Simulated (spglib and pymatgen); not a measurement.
Space group Pm-3m (No. 221); a = 4.482 Å, b = 4.482 Å, c = 4.482 Å, α = 90.00°, β = 90.00°, γ = 90.00°

```json
[
 {"atom": "K", "site": "1b", "symmetry": "m-3m", "x": "0.5000", "y": "0.5000", "z": "0.5000"},
 {"atom": "Ca", "site": "1a", "symmetry": "m-3m", "x": "0.0000", "y": "0.0000", "z": "0.0000"},
 {"atom": "F", "site": "3d", "symmetry": "4/mm.m", "x": "0.0000", "y": "0.0000", "z": "0.5000"}
]
```

### Question
With the formal charges K +1, Ca +2, F -1, give the electrostatic site potentials and the Ewald energy per formula unit.

### Answer
Ewald energy -39.77 eV per KCaF3 (-3837 kJ/mol). Potentials: K (1b) -8.65 V, Ca (1a) -19.88 V, F (3d) 10.37 V (zero of potential: the cell average). This is the point-charge term alone, without repulsion, polarisation or covalency.

Coordinates from mp-4950 of the Materials Project (computed, not measured). Analysis: spglib and pymatgen, 0.01 Å.
